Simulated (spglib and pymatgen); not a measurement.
Simulated powder pattern, Co Kα, λ = 1.79026 Å (kinematic, ideal powder, no thermal factors, no anomalous dispersion; the 14 strongest lines at most, above 1 %, up to 2θ = 90°):

| 2θ (°) | I/Imax (%) |
|---|---|
| 27.26 | 23 |
| 28.69 | 23 |
| 29.50 | 76 |
| 29.92 | 100 |
| 30.49 | 69 |
| 31.79 | 77 |
| 35.43 | 41 |
| 35.74 | 28 |
| 45.27 | 28 |
| 45.32 | 24 |
| 45.83 | 32 |
| 49.83 | 30 |
| 55.35 | 31 |
| 55.71 | 35 |

Task: Pick the candidate that matches the pattern.
A) KCaI3, Cmcm (No. 63), a = 4.5976 Å, b = 15.1927 Å, c = 11.6910 Å, α = β = γ = 90.00°
B) KIO3, R3, hexagonal axes (No. 146), a = b = 6.3102 Å, c = 8.0370 Å, α = β = 90.00°, γ = 120.00°
C) K2LaI5, Pnma (No. 62), a = 14.4879 Å, b = 9.9612 Å, c = 9.2249 Å, α = β = γ = 90.00°
D) KICl2, P2₁/c (No. 14), a = 8.4744 Å, b = 11.0924 Å, c = 12.2012 Å, α = γ = 90.00°, β = 107.70°

Result: A, KCaI3, Cmcm (No. 63), a = 4.5976 Å, b = 15.1927 Å, c = 11.6910 Å, α = β = γ = 90.00°

Other candidates: KICl2, DFT-relaxed, Materials Project mp-628908; K2LaI5, DFT-relaxed, Materials Project mp-1212017; KIO3, DFT-relaxed, Materials Project mp-1223446.

The structure is the DFT-relaxed one (GGA, GGA+U or r2SCAN) of Materials Project entry mp-1205722. By spglib and pymatgen, symprec 0.01 Å.
